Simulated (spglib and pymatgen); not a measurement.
## TcIr: one structure

Space group P-6m2 (No. 187); a = b = 2.7399 Å, c = 4.3555 Å, α = β = 90.00°, γ = 120.00°

```json
[
 {"atom": "Tc", "site": "1a", "symmetry": "-6m2", "x": "0.0000", "y": "0.0000", "z": "0.0000"},
 {"atom": "Ir", "site": "1d", "symmetry": "-6m2", "x": "0.3333", "y": "0.6667", "z": "0.5000"}
]
```

**Question.** List the spots of the zero-order Laue zone for the beam along [1 -1 0].

**Answer.** one of each Friedel pair, out to 0.92 1/Å (kinematic intensities, thin crystal, no double diffraction; above 0.5 % of the strongest):

```json
[
 {"hkl": "001", "g (1/Å)": "0.230", "d (Å)": "4.355", "I (%)": "1.9"},
 {"hkl": "002", "g (1/Å)": "0.459", "d (Å)": "2.178", "I (%)": "100"},
 {"hkl": "003", "g (1/Å)": "0.689", "d (Å)": "1.452", "I (%)": "1.4"},
 {"hkl": "110", "g (1/Å)": "0.730", "d (Å)": "1.370", "I (%)": "41"},
 {"hkl": "111", "g (1/Å)": "0.765", "d (Å)": "1.307", "I (%)": "1.2"},
 {"hkl": "1 1 -1", "g (1/Å)": "0.765", "d (Å)": "1.307", "I (%)": "1.2"},
 {"hkl": "112", "g (1/Å)": "0.862", "d (Å)": "1.160", "I (%)": "28"},
 {"hkl": "1 1 -2", "g (1/Å)": "0.862", "d (Å)": "1.160", "I (%)": "28"},
 {"hkl": "004", "g (1/Å)": "0.918", "d (Å)": "1.089", "I (%)": "24"}
]
```

Structure: Materials Project mp-1217409, relaxed with DFT. By spglib and pymatgen, symprec 0.01 Å.
